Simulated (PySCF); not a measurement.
Gas-phase reaction: N2H2 + SiH → H2SiNH + N, at 2500 K and a standard pressure of 1 bar. Level: PBE/def2-TZVP†.

Computed with PySCF and rigid-rotor harmonic-oscillator thermochemistry at 1 bar. † marks an energy on the PBE0/def2-TZVP geometry and frequencies. Open shells (unrestricted): SiH (multiplicity 2, electronic degeneracy 4), N (multiplicity 4); the rest are closed-shell singlets. Spin-orbit splitting is ignored; it lowers the true energy and changes the entropy of SiH. H2SiNH: computed as isolated molecules; such fragments, hydroxides, amides, oligomers or adducts are transient or little studied in the gas. The harmonic model lacks anharmonicity and excited electronic states, which grow with temperature; levels with a mode under 35 cm⁻¹ are left out.

```
species      E (Ha)  H(2500 K) − E (kJ/mol)  S°(2500 K) (J/mol/K)
-------  ----------  ----------------------  --------------------
N2H2     -110.56210                   224.6                 336.1
SiH      -289.83699                    95.8                 267.8
H2SiNH   -345.81862                   285.2                 417.3
N         -54.53214                    52.0                 197.5
```
E: electronic energy; H − E holds the zero-point and thermal terms. 1 Ha = 2625.5 kJ/mol.

Question: Work out ΔH°, ΔS°, ΔG° and log10 K from these numbers.

Answer: 1. ΔE = 1×(-345.81862) + 1×(-54.53214) − 1×(-110.56210) − 1×(-289.83699) = 0.04833 Ha = 126.9 kJ.
2. Δ(H − E) = 1×(285.2) + 1×(52.0) − 1×(224.6) − 1×(95.8) = 16.8 kJ, so ΔH° = 143.7 kJ.
3. ΔS° = 1×(417.3) + 1×(197.5) − 1×(336.1) − 1×(267.8) = 10.9 J/K; the number of gas molecules stays the same.
4. ΔG° = ΔH° − TΔS° = 143.7 − 2500×(10.9)/1000 = 116.4 kJ.
5. log10 K = −ΔG°/(RT ln 10) = -2.43, with RT ln 10 = 47.86 kJ/mol; at standard pressures the reactants are favoured.
6. A shift of 10 kJ in ΔE would move log10 K by 0.21 here.
For scale, ΔH°(298 K) is 116 kJ at this level, 77 kJ at ωB97M-V/def2-TZVP†, and runs from -109 to 244 kJ over the 20 levels computed.
